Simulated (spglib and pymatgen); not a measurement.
```yaml
crystal:
  lattice:
    - [5.51447, 0.00000, 0.00000]
    - [-2.75723, 4.77567, 0.00000]
    - [0.00000, 0.00000, 8.98957]
  atoms:
    - { symbol: Ti, position: [0.00000, 0.00000, 0.50000] }
    - { symbol: Ti, position: [0.00000, 0.00000, 0.00000] }
    - { symbol: Ti, position: [0.33333, 0.66667, 0.25000] }
    - { symbol: Ti, position: [0.66667, 0.33333, 0.75000] }
    - { symbol: Pd, position: [0.50000, 0.50000, 0.50000] }
    - { symbol: Pd, position: [0.00000, 0.50000, 0.00000] }
    - { symbol: Pd, position: [0.50000, 0.00000, 0.50000] }
    - { symbol: Pd, position: [0.50000, 0.50000, 0.00000] }
    - { symbol: Pd, position: [0.00000, 0.50000, 0.50000] }
    - { symbol: Pd, position: [0.50000, 0.00000, 0.00000] }
    - { symbol: Pd, position: [0.83349, 0.16651, 0.25000] }
    - { symbol: Pd, position: [0.16651, 0.83349, 0.75000] }
    - { symbol: Pd, position: [0.66698, 0.83349, 0.75000] }
    - { symbol: Pd, position: [0.33302, 0.16651, 0.25000] }
    - { symbol: Pd, position: [0.83349, 0.66698, 0.25000] }
    - { symbol: Pd, position: [0.16651, 0.33302, 0.75000] }
```

### Question
Give the reciprocal lattice vectors (with 2π) and the volume of the Brillouin zone.

### Answer
rows in 1/Å:
```
1.1394  0.6578  0.0000
0.0000  1.3157  0.0000
0.0000  0.0000  0.6989
```

Zone volume 1.048 Å⁻³.

### Question
Reduce the Γ-centred 5×5×3 Monkhorst–Pack mesh by symmetry and time reversal: how many points are left?

### Answer
10 of 75.

### Question
Give a standard band path and its points in this reciprocal basis.

### Answer
Several could match; the one computed here: the path of Hinuma et al. (seekpath, lattice type hP2): Γ–M, M–K, K–Γ, Γ–A, A–L, L–H, H–A, L–M, H–K.

```
point      k1      k2      k3
-----  ------  ------  ------
Γ      0.0000  0.0000  0.0000
M      0.5000  0.0000  0.0000
K      0.3333  0.3333  0.0000
A      0.0000  0.0000  0.5000
L      0.5000  0.0000  0.5000
H      0.3333  0.3333  0.5000
```

The structure is the DFT-relaxed one (GGA, GGA+U or r2SCAN) of Materials Project entry mp-1105911. Worked out with spglib and pymatgen to 0.01 Å.
